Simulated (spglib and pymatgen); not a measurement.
CrB in I4₁/amd

Space group I4₁/amd, origin choice 1 (No. 141); a = b = 2.9005 Å, c = 15.6030 Å, α = β = γ = 90.00°

| atom | site | symmetry | x | y | z |
|---|---|---|---|---|---|
| Cr | 8e | 2mm. | 0.0000 | 0.0000 | 0.1976 |
| B | 8e | 2mm. | 0.0000 | 0.0000 | 0.3423 |

Q: List all atoms of the conventional cell.

A: 16 atoms, in fractional coordinates:

| atom | x | y | z |
|---|---|---|---|
| Cr | 0.0000 | 0.0000 | 0.1976 |
| Cr | 0.0000 | 0.0000 | 0.8024 |
| Cr | 0.0000 | 0.5000 | 0.0524 |
| Cr | 0.0000 | 0.5000 | 0.4476 |
| Cr | 0.5000 | 0.0000 | 0.5524 |
| Cr | 0.5000 | 0.0000 | 0.9476 |
| Cr | 0.5000 | 0.5000 | 0.3024 |
| Cr | 0.5000 | 0.5000 | 0.6976 |
| B | 0.0000 | 0.0000 | 0.3423 |
| B | 0.0000 | 0.0000 | 0.6577 |
| B | 0.0000 | 0.5000 | 0.5923 |
| B | 0.0000 | 0.5000 | 0.9077 |
| B | 0.5000 | 0.0000 | 0.0923 |
| B | 0.5000 | 0.0000 | 0.4077 |
| B | 0.5000 | 0.5000 | 0.1577 |
| B | 0.5000 | 0.5000 | 0.8423 |

The structure is the DFT-relaxed one (GGA, GGA+U or r2SCAN) of Materials Project entry mp-1080664. (spglib and pymatgen; tolerance 0.01 Å.)
